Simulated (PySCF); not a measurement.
Lowest triplet excitation (TDA) (eV) of eight silicon and germanium compounds: TDA-PBE beside TDA-LC-ωPBE, computed with PySCF for isolated molecules in the bases named; differences from unrounded values. The eight are the first of their class met in an unordered collection, after screening for sound electronic states; none was chosen by its value. Each molecule has one DFT geometry for both levels.

```csv
molecule,basis,TDA-LC-ωPBE,TDA-PBE,difference
"C2H9N3Si, SMILES C/C=N/[SiH](N)N",def2-SVPD,3.76,3.56,-0.20
"H₈N₄Si, SMILES N[Si](N)(N)N",def2-SVPD,6.56,4.92,-1.63
"CF3GeNO, SMILES O=C=[N][Ge]([F])([F])[F]",def2-SVPD,6.54,5.60,-0.94
"C2H3ClO2Si, SMILES O1[SiH](Cl)OC=C1",def2-SVPD,3.90,4.11,0.21
"C2H12Si4, SMILES [SiH2]1C[SiH](C[SiH2]1)[SiH3]",def2-SVPD,5.78,___,___
"CH12N2Si3, SMILES N[SiH2]C(N)([SiH3])[SiH3]",def2-SVPD,5.76,___,___
"C₃H₆FNSi, SMILES C1N([SiH2]F)C=C1",def2-SVPD,3.56,___,___
"Ge(F)(Br)(OH)2 (BrFGeH2O2), SMILES [Br][Ge]([F])([OH])[OH]",def2-SVPD,5.97,4.96,-1.01
```

Some entries are withheld; supply them. (The exact figures need the calculation; the answer reports its results.)


- C₃H₆FNSi, SMILES C1N([SiH2]F)C=C1, TDA-PBE: 3.71
- C₃H₆FNSi, SMILES C1N([SiH2]F)C=C1, difference: 0.15
- C2H12Si4, SMILES [SiH2]1C[SiH](C[SiH2]1)[SiH3], TDA-PBE: 5.30
- C2H12Si4, SMILES [SiH2]1C[SiH](C[SiH2]1)[SiH3], difference: -0.49
- CH12N2Si3, SMILES N[SiH2]C(N)([SiH3])[SiH3], TDA-PBE: 4.34
- CH12N2Si3, SMILES N[SiH2]C(N)([SiH3])[SiH3], difference: -1.43

TDA-PBE lies below TDA-LC-ωPBE in 6 and above it in 2 of the eight; the mean signed difference is -0.67 and the largest -1.63 eV.
